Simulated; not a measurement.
# A self-consistent single point of a (001) slab of SrIn2 (cut from a parent of space group no. 194; 6 atoms in the cell) with the unnamed code

Computed with LDA (PW92), PAW files made with PBE (plane waves; the unnamed code).

Input as run:

Input for the unnamed code:
```yaml
crystal:
  lattice:
    - [5.069672, 0.000000, 0.000000]
    - [-2.534836, 4.390465, 0.000000]
    - [0.000000, 0.000000, 21.397185]
  atoms:
    - { symbol: Sr, position_ang: [0.000000, 0.000000, 12.737594] }
    - { symbol: Sr, position_ang: [0.000000, 0.000000, 8.659698] }
    - { symbol: In, position_ang: [-0.000003, 2.926978, 14.397182] }
    - { symbol: In, position_ang: [2.534839, 1.463487, 7.000003] }
    - { symbol: In, position_ang: [2.534839, 1.463487, 10.319306] }
    - { symbol: In, position_ang: [-0.000003, 2.926978, 11.077986] }
basis:
  ecutwfc: 30.9 Ry
kpoints:
  mp_grid: { grid: [7, 7, 1] }
hamiltonian:
  xc: lda
  pseudopotentials: { paw: { folder: ./paw }, kind: paw }
scf:
  occupations: { method: gaussian, width: 0.0073 Ry }
output:
  forces: true
  eigenvalues: true
  stress: true
```

The program printed (abridged):

```
WARN the atoms were moved onto the symmetric positions of the space group found under crystal.symmetry.tolerance 1.0e-5 (fractional …
WARN dft: RAYON_NUM_THREADS=1 ignored (pool sized by the plan → 1); use --threads N
Pseudopotentials: kind: paw
Pseudopotential: Sr, paw, valence charge 10
Pseudopotential: In, paw, valence charge 13
Crystal: 6 atoms, lattice volume = 476.263 Å³
Basis set: ecut = 420.4159175005146 eV, 9377 PW (Γ)
Bands: 44, of which v1, the nominal top of the filled ones, is band 36 counted from 1 (35 counted from 0)
Symmetry: 12 space group operations
Space group: P-3m1 (ITA 164), of the structure as read, at distance tolerance 7.8e-5 Å
k-points: 8 of 49
PAW frozen core: Sr, regenerated for the run's functional, and the local potential with it
PAW frozen core: In, regenerated for the run's functional, and the local potential with it
Initial density: superposition of atomic densities (neutral atoms: chi_scale 0, normalization atom)
Initial wavefunctions: pseudopotential atomic-orbital guess
Eigensolver: davidson
Functional: x = slater, c = lda
SCF iter   1: F=—  HF=-28717.720046 eV  |F-HF|=—  |Δ(HF+E_count)|=         —  Δρ=1.21e-2  dr2=5.66e0  ethr=3.10e-3  ⟨swp⟩=16.5  Hψ=2326  notcnv=0
all-band conjugate gradients solve this SCF's bands
preconditioner: auto → LDOS
SCF iter   2: F=—  HF=-28717.156508 eV  |F-HF|=—  |Δ(HF+E_count)|=   5.64e-1  Δρ=1.12e-2  dr2=1.04e0  ethr=3.10e-3  ⟨swp⟩=3.0  Hψ=736  notcnv=0  defer=13
SCF iter   3: F=—  HF=-28717.002815 eV  |F-HF|=—  |Δ(HF+E_count)|=   1.54e-1  Δρ=7.21e-3  dr2=3.59e-1  ethr=1.45e-3  ⟨swp⟩=3.8  Hψ=662  notcnv=0  defer=13
SCF iter   4: F=—  HF=-28716.868293 eV  |F-HF|=—  |Δ(HF+E_count)|=   1.35e-1  Δρ=7.16e-4  dr2=7.69e-3  ethr=4.98e-4  ⟨swp⟩=3.2  Hψ=710  notcnv=0  defer=15
SCF iter   5: F=—  HF=-28716.868268 eV  |F-HF|=—  |Δ(HF+E_count)|=   2.50e-5  Δρ=2.71e-4  dr2=4.89e-4  ethr=1.07e-5  ⟨swp⟩=2.4  Hψ=528  notcnv=0  defer=15
SCF iter   6: F=—  HF=-28716.868224 eV  |F-HF|=—  |Δ(HF+E_count)|=   4.38e-5  Δρ=1.04e-4  dr2=9.45e-5  ethr=6.79e-7  ⟨swp⟩=2.1  Hψ=571  notcnv=0  defer=15
SCF iter   7: F=—  HF=-28716.868226 eV  |F-HF|=—  |Δ(HF+E_count)|=   1.72e-6  Δρ=4.09e-5  dr2=1.41e-5  ethr=1.31e-7  ⟨swp⟩=2.0  Hψ=579  notcnv=0  defer=15
SCF iter   8: F=—  HF=-28716.868225 eV  |F-HF|=—  |Δ(HF+E_count)|=   4.31e-7  Δρ=1.16e-5  dr2=1.12e-6  ethr=1.96e-8  ⟨swp⟩=2.0  Hψ=610  notcnv=0  defer=15
SCF iter   9: F=-28716.868225 eV  HF=-28716.868225 eV  |F-HF|=2.14e-8  |Δ(HF+E_count)|=   4.35e-8  Δρ=3.61e-6  dr2=8.25e-8  ethr=1.39e-10  ⟨swp⟩=16.8  Hψ=2447  notcnv=0
SCF 1 converged in 9 iterations: F = -28716.868225 eV  dr2 = 8.25e-8
SCF converged after 9 iterations
Free energy (F): -28716.868225 eV
Harris-Foulkes:  -28716.868225 eV  (|F-HF|=2.14e-8)
Internal energy: -28716.839691 eV  (E = F + TS)
E sigma→0 (E₀):  -28716.853958 eV
Entropy (-TS):   -0.028534 eV (-4.756 meV/atom)
Fermi energy:    0.817990 eV
--- Per-component energies (eV) ---
  E_band       = -927.793202
  E_kinetic    = 1333.483831
  E_local      = -33013.685369  (includes V_loc(G=0)·N_el)
  E_nonlocal   = 1791.311579
  E_hartree    = 15409.105914
  E_xc         = -913.794510
  E_vxc        = -670.648506  (∫ρ·V_xc dr)
  E_paw        = -21450.998266  (= ΣΔE_a)
  E_vpaw       = -1186.480036  (= ΣTr[D̂ρ^β])
  E_aug_tail   = 0.000282  (compensation charges beyond the density's cutoff)
  E_ewald      = 8126.010440
  E_core_change = 1.726408  (= ΣΔE_core)
  E_smearing   = -0.028534  (= −TS)
  E_closure    = 0.000000  (closes the sum)
  Σ components = -28716.868225   (vs F -28716.868225, Δ=0.00e0)
--- Forces (eV/Å), atoms counted from 1 ---
  atom   1  Sr    -0.00000000    -0.00000000    -0.12372452
  atom   2  Sr    -0.00000000     0.00000000     0.12372452
  atom   3  In    -0.00000000     0.00000000    -0.17499600
  atom   4  In     0.00000000    -0.00000000     0.17499600
  atom   5  In     0.00000000     0.00000000    -0.01261849
  atom   6  In     0.00000000    -0.00000000     0.01261849
  max |Σ_I F_I| component: 6.48e-17 eV/Å
--- Stress (GPa, compression-positive) ---
       -1.418514       0.000000      -0.000000
       -0.000000      -1.418514       0.000000
       -0.000000      -0.000000      -0.601652
  P = ⅓ Tr σ = -1.1462 GPa (-11.462 kbar)
  The stress holds the Pulay correction. Without it, at fixed plane waves, as pw.x and ABINIT print it: P = -1.1504 GPa
--- Band table (eV; the first three rows and the last of 8) ---
  k-point 0: bands = ["-35.0738", "-35.0691", "-17.2148", "-17.1259", "-17.1259", "-17.1157", "-17.1147", "-17.1147", "-13.8430", "-13.8430", "-13.8427", "-13.8427", "-13.8339", "-13.8277", "-13.8223", "-13.8223", "-13.8202", "-13.8202", "-13.6449", [...]
  k-point 1: bands = ["-35.0737", "-35.0689", "-17.2135", "-17.1318", "-17.1269", "-17.1198", "-17.1164", "-17.1154", "-13.8439", "-13.8436", "-13.8428", "-13.8425", "-13.8335", "-13.8281", "-13.8218", "-13.8212", "-13.8206", "-13.8194", "-13.6635", [...]
  k-point 2: bands = ["-35.0733", "-35.0685", "-17.2106", "-17.1450", "-17.1311", "-17.1293", "-17.1201", "-17.1150", "-13.8457", "-13.8456", "-13.8422", "-13.8419", "-13.8324", "-13.8292", "-13.8220", "-13.8209", "-13.8189", "-13.8179", "-13.6899", [...]
  k-point 7: bands = ["-35.0728", "-35.0681", "-17.2076", "-17.1500", "-17.1412", "-17.1372", "-17.1311", "-17.1143", "-13.8461", "-13.8457", "-13.8441", "-13.8436", "-13.8307", "-13.8299", "-13.8231", "-13.8219", "-13.8161", "-13.8161", "-13.7450", [...]
```

The run converged in 9 iterations.

The starting cell comes from a database of computed structures (which also holds hypothetical and non-ambient phases and stackings), without a prior relaxation at this level. The slab is cut from that crystal, and its faces are unrelaxed. Its lattice was rescaled by up to half a per cent.
